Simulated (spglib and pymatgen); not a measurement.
# ErSi: one structure

ErSi: orthorhombic, a = 7.8025 Å, b = 3.7887 Å, c = 5.6253 Å, α = 90.00°, β = 90.00°, γ = 90.00°.

Problem. Give the spacings of the planes (3 -1 -2) and (-1 1 1) and the angle between them.

Solution. d(3 -1 -2) = 1.705 Å, d(-1 1 1) = 2.915 Å, angle between normals 154.9°; both lie in the zone [1 -1 2].

Problem. Give the spacings of the planes (1 -2 1) and (001) and the angle between them.

Solution. d(1 -2 1) = 1.750 Å, d(001) = 5.625 Å, angle between normals 71.9°; both lie in the zone [-2 -1 0].

Problem. Give the spacings of the planes (3 0 -2) and (0 3 -2) and the angle between them.

Solution. d(3 0 -2) = 1.910 Å, d(0 3 -2) = 1.152 Å, angle between normals 73.9°; both lie in the zone [223].

The structure is the DFT-relaxed one (GGA, GGA+U or r2SCAN) of Materials Project entry mp-1079295. Worked out with spglib and pymatgen to 0.01 Å.
